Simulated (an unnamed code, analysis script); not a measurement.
**VAu4: E(q) by the generalised Bloch theorem**

Aim: the energy of VAu4 as its moments wind into spirals of wavevector q.

Method: PBE, PAW set soft_1, in the unnamed code.

## 1. The structure

Symmetry: I4/m, No. 87, tetragonal system. Conventional cell: a = 6.491 Å, b = 6.491 Å, c = 4.030 Å, α = 90.00°, β = 90.00°, γ = 90.00°. V has 12 Au at 2.86 to 2.90 Å nearest. Nearest to Au lie 9 Au at 2.83 to 2.98 Å and 3 V at 2.86 to 2.90 Å. Farther neighbours are not listed.

The cell comes from the Materials Project, a database of computed structures, and the real compound, where it exists, may take another one.

## 2. The collinear state

First a free collinear run, to see which state the typed moments lead to.

input.yaml

```yaml
crystal:
  lattice:
    - [-3.2455251747, 3.2455251747, 2.01502802]
    - [3.2455251747, -3.2455251747, 2.01502802]
    - [3.2455251747, 3.2455251747, -2.01502802]
  atoms:
    - { symbol: V, position: [0.0, 0.0, 0.0], spin: 1.5 }
    - { symbol: Au, position: [0.60341642, 0.20474355, 0.80815997] }
    - { symbol: Au, position: [0.39658358, 0.79525645, 0.19184003] }
    - { symbol: Au, position: [0.20474355, 0.39658358, 0.60132713] }
    - { symbol: Au, position: [0.79525645, 0.60341642, 0.39867287] }
magnetization:
  spin_polarized: true
kpoints:
  mp_grid: { grid: [8, 8, 8] }
hamiltonian:
  xc: pbe
  pseudopotentials: { kind: paw, paw: { folder: soft_1 } }
scf:
  occupations: { method: fermi_dirac, width: 0.05 }
  max_iter: 120
  convergence: { dr2_threshold: 1.0e-08 }
  lower_state_search: "off"
output:
  write_density: true
  write_potential: true
  elf: true
  volumetric_format: npy
```

Run with:

```console
dft run input.yaml --threads 2 --pin off --max-ram 5632MiB --backend cpu --events-out ev --progress --plain --runs-dir out
```

Numbers of over 12 decimals in the logs are rounded to 6 here.

The log of the run:

```text
Engine: dft, aarch64-unknown-linux-gnu
Pseudopotentials: kind: paw
Pseudopotential: V, paw, valence charge 13, recommended cutoff 420 eV (normal), soft_1/V.paw
Pseudopotential: Au, paw, valence charge 19, recommended cutoff 420 eV (normal), soft_1/Au.paw
Functional definition: PBE
  parameter kappa = 0.804
  parameter beta = 0.066725
  exchange = pbe_x(kappa = kappa, mu = beta*pi^2/3)
  correlation = pbe_c(beta = beta)
Crystal: 5 atoms, lattice volume = 84.901 Å³
Basis set: ecut = 420 eV, 1671 PW (Γ)
Bands: 55, of which v1, the nominal top of the filled ones, is band 45 counted from 1 (44 counted from 0)
Symmetry: 8 space group operations
Space group: I4/m (ITA 87), of the structure as read, at distance tolerance 4.4e-5 Å
Magnetic group: BNS 87.75 (UNI 735), of the structure as read, at distance tolerance 4.4e-5 Å
k-points: 78 of 512
Non-local potential: V, projectors of the file, l = 0: 3, l = 1: 2, l = 2: 3, l = 3: 1
Non-local potential: Au, projectors of the file, l = 0: 3, l = 1: 2, l = 2: 2, l = 3: 1
PAW form: soft (Blöchl's): semilocal exchange-correlation on the pseudo side does not see the compensation charge
PAW one-centre angular grid: V, 590 points (default); XC on 64 Gauss nodes
PAW one-centre angular grid: Au, 590 points (default); XC on 64 Gauss nodes
Initial density: superposition of atomic densities (chi_scale 0.1, normalization cell, long waves kept (reshape's long-wave potential 0.00 eV rms))
Starting moments: Σ|m| = 1.5 μB on 1 of 5 sites
Initial wavefunctions: pseudopotential atomic-orbital guess
Functional: x = pbe(κ = 0.804, μ = 0.219515), c = pbe(β = 0.066725)
SCF iter   1: F=—  HF=-55537.517283 eV  |F-HF|=—  |Δ(HF+E_count)|=         —  Δρ=2.68e-1 (↑2.04e-1 ↓2.68e-1)  dr2=3.40e2  dr2_m=9.77e-1  M=0.585 μB ∫|m|=0.625 μB  β_m=0.30  ethr=3.10e-3  ⟨swp⟩=4.7  Hψ=25892  notcnv=0  defer=39
preconditioner: auto → Kerker (q_TF=auto, 2.750 Å⁻¹)  [metal: Δε(μ)=0.002 eV  Ē_g=7.526 eV  σ=0.050 eV  W_gap=0.01  n_scr=36 (ndim 8)  ℏωp=28.2 eV  f_vac=0.000  D(μ)=8.63/eV (n_scr^D=118)]
spin=Collinear: Kerker preconditioning applied to the charge; magnetization (m = ρ↑ − ρ↓) channel mixes plain (no charge-response kernel on spin).
SCF iter   2: F=—  HF=-55524.948664 eV  |F-HF|=—  |Δ(HF+E_count)|=    1.26e1  Δρ=1.36e-1 (↑1.36e-1 ↓7.34e-2)  dr2=4.12e1  dr2_m=8.12e-1  M=0.271 μB ∫|m|=0.289 μB  β_m=0.30  ethr=3.10e-3  ⟨swp⟩=4.0  Hψ=19958  notcnv=0  defer=356
SCF iter   3: F=—  HF=-55518.842630 eV  |F-HF|=—  |Δ(HF+E_count)|=    6.11e0  Δρ=5.79e-2 (↑5.79e-2 ↓4.44e-2)  dr2=8.40e0  dr2_m=5.04e-2  M=0.912 μB ∫|m|=0.920 μB  β_m=1.00  ethr=3.10e-3  ⟨swp⟩=3.2  Hψ=18483  notcnv=0  defer=399
SCF iter   4: F=—  HF=-55522.582813 eV  |F-HF|=—  |Δ(HF+E_count)|=    3.74e0  Δρ=1.71e-1 (↑1.71e-1 ↓1.02e-1)  dr2=9.71e1  dr2_m=1.11e0  M=2.145 μB ∫|m|=2.182 μB  β_m=1.00  ethr=3.10e-3  ⟨swp⟩=4.0  Hψ=20942  notcnv=0  defer=325
SCF iter   5: F=—  HF=-55517.339174 eV  |F-HF|=—  |Δ(HF+E_count)|=    5.24e0  Δρ=2.73e-2 (↑2.73e-2 ↓1.63e-2)  dr2=1.50e0  dr2_m=7.08e-2  M=1.400 μB ∫|m|=1.499 μB  β_m=0.30  ethr=3.10e-3  ⟨swp⟩=3.0  Hψ=18639  notcnv=0  defer=375
SCF iter   6: F=—  HF=-55517.228390 eV  |F-HF|=—  |Δ(HF+E_count)|=   1.11e-1  Δρ=1.12e-2 (↑4.92e-3 ↓1.12e-2)  dr2=1.75e-1  dr2_m=2.66e-2  M=1.613 μB ∫|m|=1.731 μB  β_m=1.00  ethr=1.68e-3  ⟨swp⟩=2.3  Hψ=15232  notcnv=0  defer=320
SCF iter   7: F=—  HF=-55517.246445 eV  |F-HF|=—  |Δ(HF+E_count)|=   1.81e-2  Δρ=6.08e-3 (↑2.98e-3 ↓6.08e-3)  dr2=3.28e-2  dr2_m=1.11e-2  M=1.721 μB ∫|m|=1.875 μB  β_m=1.00  ethr=1.96e-4  ⟨swp⟩=2.5  Hψ=14927  notcnv=0  defer=327
SCF iter   8: F=—  HF=-55517.262958 eV  |F-HF|=—  |Δ(HF+E_count)|=   1.65e-2  Δρ=5.98e-3 (↑5.98e-3 ↓2.39e-3)  dr2=2.46e-2  dr2_m=1.24e-2  M=1.821 μB ∫|m|=2.009 μB  β_m=1.00  ethr=3.69e-5  ⟨swp⟩=2.1  Hψ=15462  notcnv=0  defer=326
SCF iter   9: F=—  HF=-55517.274817 eV  |F-HF|=—  |Δ(HF+E_count)|=   1.19e-2  Δρ=4.10e-3 (↑4.10e-3 ↓6.58e-4)  dr2=2.33e-2  dr2_m=3.28e-3  M=1.862 μB ∫|m|=2.073 μB  β_m=1.00  ethr=2.77e-5  ⟨swp⟩=1.3  Hψ=9055  notcnv=0  defer=326
SCF iter  10: F=—  HF=-55517.284385 eV  |F-HF|=—  |Δ(HF+E_count)|=   9.57e-3  Δρ=1.35e-3 (↑1.35e-3 ↓3.20e-4)  dr2=1.79e-3  dr2_m=3.70e-4  M=1.871 μB ∫|m|=2.092 μB  β_m=0.30  ethr=2.62e-5  ⟨swp⟩=1.5  Hψ=8554  notcnv=0  defer=326
[...]
spin-set hold released at iteration 10 (site moments contracting): the magnetisation degrees of freedom join the quasi-Newton model from the next iteration; the mixer history was flushed
[...]
SCF iter  16: F=—  HF=-55517.305278 eV  |F-HF|=—  |Δ(HF+E_count)|=   5.89e-6  Δρ=2.52e-5 (↑2.52e-5 ↓8.70e-6)  dr2=4.62e-7  dr2_m=1.14e-7  M=1.920 μB ∫|m|=2.169 μB  β_m=0.96  ethr=2.60e-9  ⟨swp⟩=2.0  Hψ=14681  notcnv=0  defer=326
SCF iter  17: F=—  HF=-55517.305278 eV  |F-HF|=—  |Δ(HF+E_count)|=   3.00e-7  Δρ=1.12e-5 (↑1.12e-5 ↓3.63e-6)  dr2=5.51e-8  dr2_m=2.81e-8  M=1.920 μB ∫|m|=2.169 μB  β_m=0.98  ethr=5.19e-10  ⟨swp⟩=2.0  Hψ=14642  notcnv=0  defer=326
SCF iter  18: F=—  HF=-55517.305278 eV  |F-HF|=—  |Δ(HF+E_count)|=   6.00e-8  Δρ=3.61e-6 (↑3.61e-6 ↓9.55e-7)  dr2=1.19e-8  dr2_m=2.49e-9  M=1.920 μB ∫|m|=2.169 μB  β_m=0.99  ethr=6.19e-11  ⟨swp⟩=2.0  Hψ=14674  notcnv=0  defer=326
iter 19 met the thresholds in force, and the SCF goes on: an eigenvalue changes by 0.28 meV, over its tolerance of 0.16 meV (output.eigenvalues, Limitations)
SCF iter  19: F=-55517.305278 eV  HF=-55517.305278 eV  |F-HF|=1.91e-9  |Δ(HF+E_count)|=   7.22e-9  Δρ=1.78e-6 (↑1.78e-6 ↓3.78e-7)  dr2=2.67e-9  dr2_m=5.41e-10  M=1.920 μB ∫|m|=2.169 μB  β_m=1.00  ethr=1.12e-11  ⟨swp⟩=8.9  Hψ=22873  notcnv=0
iter 20 met the thresholds in force, and the SCF goes on: an eigenvalue changes by 0.18 meV, over its tolerance of 0.16 meV (output.eigenvalues, Limitations)
SCF iter  20: F=-55517.305278 eV  HF=-55517.305278 eV  |F-HF|=9.90e-10  |Δ(HF+E_count)|=   1.21e-9  Δρ=9.95e-7 (↑9.95e-7 ↓2.08e-7)  dr2=1.18e-9  dr2_m=1.59e-10  M=1.920 μB ∫|m|=2.169 μB  β_m=1.00  ethr=3.00e-12  ⟨swp⟩=1.0  Hψ=23877  notcnv=0
Mixer restart at iter 20: flushing history
SCF iter  21: F=-55517.305278 eV  HF=-55517.305278 eV  |F-HF|=9.13e-8  |Δ(HF+E_count)|=   8.44e-9  Δρ=6.28e-6 (↑6.28e-6 ↓1.95e-6)  dr2=9.50e-8  dr2_m=4.07e-9  M=1.920 μB ∫|m|=2.169 μB  β_m=1.00  ethr=1.32e-12  ⟨swp⟩=2.6  Hψ=14878  notcnv=0  κ⁻¹=1.0e0(r=1)
SCF iter  22: F=-55517.305278 eV  HF=-55517.305278 eV  |F-HF|=2.11e-10  |Δ(HF+E_count)|=   8.47e-9  Δρ=4.14e-7 (↑4.14e-7 ↓1.58e-7)  dr2=2.77e-10  dr2_m=1.95e-11  M=1.920 μB ∫|m|=2.169 μB  ethr=1.32e-12  ⟨swp⟩=1.0  Hψ=24071  notcnv=0
SCF 1 converged in 22 iterations: F = -55517.305278 eV  dr2 = 2.77e-10
  greatest PAW one-centre occupation: 1.000 electrons in one spin orbital (limit 2), on the Au atom at site 4 (counted from 0), in its partial waves of l = 0
SCF converged after 22 iterations
an eigenvalue changed by more than its tolerance at an iteration that met the thresholds in force, so the SCF went on 2 times, its first undamped step at iteration 20: the last check found none over its tolerance
Magnetization: 1.9196 μB (45.4598 up, 43.5402 down)
Absolute magnetization: 2.1811 μB (∫|ρ↑−ρ↓|, with the PAW one-centre terms)
Spin contamination: 0.1155 ħ² per cell (⟨S²⟩ above its minimum at these occupations)
Per-site moments (μB) at R_I (Å): [(1.832651, 1.180069), (-0.00355522, 1.168678), (-0.00355522, 1.168678), (-0.00355522, 1.168678), (-0.00355522, 1.168678)]
Free energy (F): -55517.305278 eV
Harris-Foulkes:  -55517.305278 eV  (|F-HF|=2.11e-10)
Internal energy: -55517.271393 eV  (E = F + TS)
E sigma→0 (E₀):  -55517.288336 eV
Entropy (-TS):   -0.033885 eV (-6.777 meV/atom)
Fermi energy:    19.366795 eV
--- Per-component energies (eV) ---
  E_band       = -1064.464391
  E_kinetic    = 2603.127099
  E_local      = -8108.941059  (includes V_loc(G=0)·N_el)
  E_nonlocal   = 471.084317
  E_hartree    = 3477.983953
  E_xc         = -976.373272
  E_vxc        = -1191.610709  (∫ρ·V_xc dr)
  E_paw        = -40050.094028  (= ΣΔE_a)
  E_vpaw       = -1794.099462  (= ΣTr[D̂ρ^β])
  E_aug_tail   = 0.007744  (compensation charges beyond the density's cutoff)
  E_ewald      = -12934.066148
  E_smearing   = -0.033885  (= −TS)
  E_closure    = 0.000000  (closes the sum)
  Σ components = -55517.305278   (vs F -55517.305278, Δ=0.00e0)
--- Band table (eV; the first three rows and the last of 156) ---
  k-point 0 ↑: bands = [... 41 lower, 17.1210, 18.5153, 18.8382, 19.4341, 19.4341, 21.0617, 21.0617, 21.9405, ... 6 higher]
  k-point 1 ↑: bands = [... 41 lower, 17.0952, 18.4545, 18.8338, 19.4078, 19.4908, 20.2378, 21.0568, 22.0447, ... 6 higher]
  k-point 2 ↑: bands = [... 41 lower, 17.0918, 18.3972, 18.8360, 19.3309, 19.5823, 19.6043, 20.9897, 21.9728, ... 6 higher]
  k-point 77 ↓: bands = [... 41 lower, 17.2477, 17.4823, 17.4823, 20.6765, 20.8515, 20.9226, 20.9226, 21.2470, ... 6 higher]
```

It took 58 s on 2 threads of Arm Neoverse V1, shared host; peak memory 0.69 GiB; 1.9 min of CPU time.

In the SCF lines HF is the Harris–Foulkes energy and dr2 the Hartree energy of the density residual, in eV; the loop may stop once dr2 is under the threshold and the program's other checks hold. Hψ counts applications of the Hamiltonian.

Spin moment in the atom's sphere by atom:

| atom | spin moment in the atom's sphere (μB) |
| --- | --- |
| V1 | 1.83 |
| Au2 | 0.00 |
| Au3 | 0.00 |
| Au4 | 0.00 |
| Au5 | 0.00 |

Tables count atoms from 1; parts of the log count from 0.

The run ends ferromagnetic, with a net moment of 1.92 μB a cell. With one V atom carrying the moment, parallel order of its images is forced by the cell, not found.

Spin density in the ab plane of the conventional cell at fractional z = 0.000, with atoms of V and Au within 0.2 Å of it.

Values in e/Å³, 10 rows by 16 columns, each cell a mean:
```
1.1 0.4 0.1 0.0 0.0 0.0 0.0 0.0 0.0 0.0 0.0 0.0 0.0 0.1 0.3 0.8
0.1 0.1 0.0 0.0 0.0 0.0 0.0 0.0 0.0 0.0 0.0 0.0 0.0 0.0 0.0 0.1
0.0 0.0 0.0 0.0 0.0 0.0 0.0 0.0 0.0 0.0 0.0 0.0 0.0 0.0 0.0 0.0
0.0 0.0 0.0 0.0 0.0 0.0 0.0 0.0 0.0 0.0 0.0 0.0 0.0 0.0 0.0 0.0
0.0 0.0 0.0 0.0 0.0 0.0 0.0 0.0 0.0 0.0 0.0 0.0 0.0 0.0 0.0 0.0
0.0 0.0 0.0 0.0 0.0 0.0 0.0 0.0 0.0 0.0 0.0 0.0 0.0 0.0 0.0 0.0
0.0 0.0 0.0 0.0 0.0 0.0 0.0 0.0 0.0 0.0 0.0 0.0 0.0 0.0 0.0 0.0
0.0 0.0 0.0 0.0 0.0 0.0 0.0 0.0 0.0 0.0 0.0 0.0 0.0 0.0 0.0 0.0
0.3 0.1 0.0 0.0 0.0 0.0 0.0 0.0 0.0 0.0 0.0 0.0 0.0 0.0 0.1 0.2
1.5 0.7 0.2 0.0 0.0 0.0 0.0 0.0 0.0 0.0 0.0 0.0 0.0 0.1 0.4 1.1
```
Columns run along a (6.5 Å), rows up along b (6.5 Å), edges of the conventional cell, whose origin can differ from the input's. Atoms in or near the plane, at fractional coordinates: V at (0.00, 0.00), Au at (0.20, 0.40), Au at (0.80, 0.60), Au at (0.40, 0.80), Au at (0.60, 0.20).

Valence density in the ab plane of the conventional cell at fractional z = 0.000, with atoms of V and Au within 0.2 Å of it. It is the smooth field of the valence electrons, not physical close to the nuclei.

Ten even steps from '_' (0 e/Å³) to '@' (14 e/Å³), each cell a mean:
```
##--____________________________..**
::__________..::..________________..
__________::++##==..________________
__________::##@@**..________________
__________..++**==..________..______
____________..::..______..--==--..__
________________________::**@@**::__
________________________..**%%**::__
______....________________::==--____
____--**++::________________________
__..==@@%%==________________________
____--##**--________________________
____..::::..______..----..__________
__________________--##%%==..________
__________________--%%%%==..________
__________________::====::__________
==..________________....__________--
@@==____________________________::##
```
Columns run along a (6.5 Å), rows up along b (6.5 Å), edges of the conventional cell, whose origin can differ from the input's. Atoms in or near the plane, at fractional coordinates: V at (0.00, 0.00), Au at (0.20, 0.40), Au at (0.80, 0.60), Au at (0.40, 0.80), Au at (0.60, 0.20).

ELF in the ab plane of the conventional cell at fractional z = 0.000, with atoms of V and Au within 0.2 Å of it. It is the smooth field of the valence electrons, not physical close to the nuclei.

Values, 10 rows by 16 columns, each cell a mean:
```
0.67 0.48 0.19 0.24 0.30 0.35 0.38 0.35 0.26 0.19 0.15 0.15 0.15 0.14 0.37 0.60
0.23 0.14 0.20 0.32 0.42 0.55 0.67 0.58 0.42 0.24 0.17 0.18 0.22 0.24 0.20 0.22
0.18 0.15 0.18 0.25 0.39 0.53 0.63 0.55 0.38 0.23 0.23 0.32 0.41 0.42 0.37 0.27
0.18 0.15 0.17 0.20 0.24 0.30 0.35 0.32 0.24 0.23 0.34 0.50 0.67 0.64 0.49 0.32
0.20 0.26 0.35 0.37 0.32 0.26 0.22 0.20 0.19 0.23 0.32 0.46 0.59 0.57 0.45 0.28
0.24 0.41 0.57 0.68 0.56 0.41 0.26 0.21 0.21 0.23 0.23 0.25 0.29 0.30 0.25 0.19
0.25 0.41 0.54 0.62 0.53 0.39 0.25 0.24 0.34 0.41 0.39 0.31 0.22 0.17 0.14 0.15
0.21 0.30 0.37 0.37 0.31 0.23 0.21 0.32 0.52 0.68 0.64 0.48 0.32 0.23 0.16 0.15
0.33 0.20 0.18 0.20 0.17 0.15 0.19 0.32 0.48 0.59 0.56 0.45 0.35 0.24 0.14 0.28
0.69 0.58 0.24 0.15 0.17 0.16 0.18 0.21 0.26 0.31 0.30 0.27 0.24 0.18 0.45 0.67
```
Columns run along a (6.5 Å), rows up along b (6.5 Å), edges of the conventional cell, whose origin can differ from the input's. Atoms in or near the plane, at fractional coordinates: V at (0.00, 0.00), Au at (0.20, 0.40), Au at (0.80, 0.60), Au at (0.40, 0.80), Au at (0.60, 0.20).

## 3. The same state on a denser mesh

Levels at the Fermi energy are partly filled, so moments and energy differences can hang on the k-mesh, and the state is solved again on a denser one.

input.yaml, the sections that differ from step 2:

```yaml
crystal:
  lattice:
    - [-3.2455251747, 3.2455251747, 2.01502802]
    - [3.2455251747, -3.2455251747, 2.01502802]
    - [3.2455251747, 3.2455251747, -2.01502802]
  atoms:
    - { symbol: V, position: [0.0, 0.0, 0.0], spin: 1.83 }
    - { symbol: Au, position: [0.60341642, 0.20474355, 0.80815997] }
    - { symbol: Au, position: [0.39658358, 0.79525645, 0.19184003] }
    - { symbol: Au, position: [0.20474355, 0.39658358, 0.60132713] }
    - { symbol: Au, position: [0.79525645, 0.60341642, 0.39867287] }
kpoints:
  mp_grid: { grid: [11, 11, 11] }
basis:
  ecutwfc: 420.0
checkpoint:
  read: start
  write: ck
  compress: false
  write_wavefunctions: false
  write_every: 100000
# magnetization, hamiltonian, scf: as in step 2
# output: removed
```

Run with:

```console
dft run input.yaml --threads 4 --pin off --max-ram 11264MiB --backend cpu --events-out ev --progress --plain --runs-dir out
```

The log of the run:

```text
[...]
Absolute magnetization: 2.1946 μB (∫|ρ↑−ρ↓|, with the PAW one-centre terms)
[...]
Per-site moments (μB) at R_I (Å): [(1.844478, 1.180069), (-0.00293483, 1.168678), (-0.00293483, 1.168678), (-0.00293483, 1.168678), (-0.00293483, 1.168678)]
Free energy (F): -55517.304521 eV
[...]
Internal energy: -55517.270609 eV  (E = F + TS)
E sigma→0 (E₀):  -55517.287565 eV
Entropy (-TS):   -0.033912 eV (-6.782 meV/atom)
Fermi energy:    19.372006 eV
[...]
[key lines of the parts left out:]
SCF converged after 7 iterations
Magnetization: 1.9361 μB (45.4681 up, 43.5319 down)
```

It took 22 s on 4 threads; peak memory 1.2 GiB.

Spin moment in the atom's sphere by atom:

| atom | spin moment in the atom's sphere (μB) |
| --- | --- |
| V1 | 1.84 |
| Au2 | 0.00 |
| Au3 | 0.00 |
| Au4 | 0.00 |
| Au5 | 0.00 |

The run ends ferromagnetic, with a net moment of 1.94 μB a cell, against 1.92 μB on the first mesh.

Each spiral starts from these moments, tilted 90° from the rotation axis z (a flat spiral); sizes are free, while the program holds flat spirals in their plane. Spin–orbit coupling is switched off, so the energy does not depend on how the axis lies in the crystal. The folder named start holds the saved collinear state, from which each run begins.

The runs on spinors take the mesh 12×12×12.

(Continued in part 2 of 2.)

[Logs and program files are shortened in this print: banners, set-up blocks, solver, clock and traceback lines can be left out without a mark of their own.]

[Logs are printed without paths, hosts, clocks, repeated set-up lines and the standing remarks that a program may print on its own settings, such as how far it seeks lower states.]

[Hosts, paths, dates, database ids (printed as entryN), source tags and the programs' standing remarks are cut or masked in the printed files.]
